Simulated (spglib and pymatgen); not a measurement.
```cif
data_O16Sr4Tl8
_chemical_formula_sum 'Sr4 Tl8 O16'
_space_group_name_H-M_alt 'Pnma'
_space_group_IT_number 62
_space_group_name_Hall '-P 2ac 2n'
_cell_length_a 10.09168
_cell_length_b 3.43101
_cell_length_c 11.78800
_cell_angle_alpha 90.000
_cell_angle_beta 90.000
_cell_angle_gamma 90.000
loop_
_atom_site_label
_atom_site_type_symbol
_atom_site_symmetry_multiplicity
_atom_site_Wyckoff_symbol
_atom_site_fract_x
_atom_site_fract_y
_atom_site_fract_z
_atom_site_occupancy
Sr1 Sr 4 c 0.24545 0.25000 0.65195 1
Tl1 Tl 4 c 0.08004 0.25000 0.39221 1
Tl2 Tl 4 c 0.07561 0.25000 0.89041 1
O1 O 4 c 0.08686 0.25000 0.07420 1
O2 O 4 c 0.02081 0.75000 0.27943 1
O3 O 4 c 0.37511 0.25000 0.02395 1
O4 O 4 c 0.28969 0.25000 0.32104 1
```

Which lines does a powder of this crystal give with Mo Kα radiation (λ = 0.71073 Å)?

Simulated powder pattern, Mo Kα, λ = 0.71073 Å (kinematic, ideal powder, no thermal factors, no anomalous dispersion; the 30 strongest lines at most, above 1 %, up to 2θ = 45°):

```csv
2θ (°),I/Imax (%),hkl
8.01,19,(102)
8.08,18,(200)
13.85,44,(004)
13.97,100,(302)
14.35,100,(112)
14.39,48,(210)
16.32,8.2,(113)
18.74,11,(114)
20.03,43,(214)
20.14,28,(410)
22.38,7.5,(206)
23.91,18,(020)
24.18,17,(306)
24.39,13,(600)
24.41,21,(116)
24.52,27,(414)
24.59,23,(512)
25.42,9.3,(216)
27.74,14,(024)
27.80,33,(322)
28.16,15,(604)
29.14,6.7,(416)
30.71,6.7,(118)
31.67,6.3,(516)
31.82,13,(712)+(417)
34.27,12,(326)
34.42,9.7,(620)+(803)
37.14,7.4,(132)
37.27,12,(624)+(805)
37.67,6.4,(716)+(419)
```

Coordinates from mp-4655 of the Materials Project (computed, not measured). Worked out with spglib and pymatgen to 0.01 Å.
